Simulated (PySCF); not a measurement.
Gas-phase reaction: 6 AlO ⇌ 3 Al2O + O3

Method: PySCF energies (xtb for GFN2) plus ideal-gas RRHO corrections (1 bar). 'Table' is the NASA 1993 thermochemical table (part measured, part estimated). After a fit of one offset per element over all species, the range-separated, M06-2X, PBE0/def2-QZVP and CCSD(T)/def2-TZVPP enthalpies, where run, lie to one side of the table for Al2O (-34 kJ/mol), O3 (+19 kJ/mol): a fault of the table's entry, another state or a shared error of the levels is possible; this was not checked at source. S°(298 K) at PBE0/def2-TZVP differs from the NASA 1993 table for Al2O (+6 J/mol/K); whether the harmonic model or the table's entry is off was not settled. † marks an energy on the PBE0/def2-TZVP geometry and frequencies; other levels use their own. 6-31G* has spherical d functions here. Open shells (unrestricted): AlO (multiplicity 2); the rest are closed-shell singlets. GFN2 has no spin-polarisation term. B3LYP is the form with VWN-RPA correlation. The harmonic model lacks anharmonicity and excited electronic states, which grow with temperature; levels with a mode under 35 cm⁻¹ are left out. Strong static correlation: O3. Soft modes under 120 cm⁻¹ make the harmonic entropy rough for Al2O. The table's entry may be an old estimate for AlO, Al2O (not checked at source).

ΔH° and ΔS° at 298 K: table -695 kJ, -314 J/K; B3LYP/6-31G* -721 kJ, -291 J/K; B3LYP/def2-TZVP† -666 kJ, -297 J/K; BLYP/def2-TZVP† -586 kJ, -297 J/K; GFN2-xTB -139 kJ, -317 J/K.

Question: With the heat capacities included, give log10 K at 600, 1200, 1400, 1800, 2000 K for each.

Answer: 
| T (K) | table | B3LYP/6-31G* | B3LYP/def2-TZVP† | BLYP/def2-TZVP† | GFN2-xTB |
|---|---|---|---|---|---|
| 600 | 44.3 | 47.7 | 42.6 | 35.6 | -4.4 |
| 1200 | 14.3 | 16.6 | 13.9 | 10.4 | -10.0 |
| 1400 | 10.1 | 12.2 | 9.9 | 6.9 | -10.7 |
| 1800 | 4.4 | 6.5 | 4.5 | 2.2 | -11.6 |
| 2000 | 2.4 | 4.4 | 2.7 | 0.6 | -12.0 |
Ten kJ in ΔG° is worth 0.87 decades in K at 600 K and 0.26 at 2000 K. Holding ΔH° and ΔS° at their 298 K values would give 1.7 (table), 3.6 (B3LYP/6-31G*), 1.9 (B3LYP/def2-TZVP†) at 2000 K.
